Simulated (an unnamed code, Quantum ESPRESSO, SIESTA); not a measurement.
## TaB2Mo (P1, 4 atoms in the cell) computed with different codes at matched settings

Self-consistent single point.

```
CELL_PARAMETERS angstrom
      3.12205     0.00000     0.00000
      0.00000     1.61160     4.28446
      0.00000    -1.61160     4.28446
ATOMIC_POSITIONS crystal
  Ta 0.97703 0.15645 0.12691
  B  0.51208 0.55067 0.55236
  B  0.01548 0.45260 0.42874
  Mo 0.49541 0.84029 0.89198
```

Shared settings, as the unnamed code writes them: kpoints.mp_grid.grid = 7 7 7; scf.occupations.method = fermi_dirac; scf.occupations.width = 0.0073 Ry. Potentials and cutoffs stand in the table.

```
code                                                                                                                                      model  pressure (GPa)  largest force (eV/Å)       cutoff
----------------  -----------------------------------------------------------------------------------------------------------------------------  --------------  --------------------  -----------
unnamed                                                                                                         PBEsol, PAW files made with PBE            1.21                 3.004      default
SIESTA            GGA PBEsol, numerical atomic orbitals TZP, PseudoDojo PBEsol standard norm-conserving potentials (rewritten from UPF to PSML)            1.38                 3.176  grid 350 Ry
Quantum ESPRESSO                                                                           PBEsol, GBRV 1.5 ultrasoft (PBESOL) pseudopotentials            0.37                 3.006        40 Ry
```

Size of the force on each atom (eV/Å): Sizes of forces hide their directions.

```
code                Ta1     B2     B3    Mo4
----------------  -----  -----  -----  -----
unnamed           2.284  1.177  1.097  3.004
SIESTA            2.338  1.321  1.178  3.176
Quantum ESPRESSO  2.293  1.179  1.099  3.006
```

On the unnamed code's run: spin-orbit coupling is off. Spin polarisation is off.

The spread over the programs that give each value: pressure within 1.01 GPa; largest force within 0.172 eV/Å.

SIESTA uses small atom-centred bases, whose incompleteness enters pressures, forces and empty levels differently from a plane-wave cutoff. The unnamed code's pressure is given at a fixed set of plane waves, as the other plane-wave codes print theirs; with its correction for the finite basis it is 1.29 GPa. In the force vectors, SIESTA (by 0.181) lies more than 0.08 eV/Å from the median of the plane-wave programs.

The starting cell comes from a database of computed structures (which also holds hypothetical and non-ambient phases and stackings), without a prior relaxation at this level. Its atoms were displaced at random from the sites of space group no. 38.

Keys are those of the unnamed code.
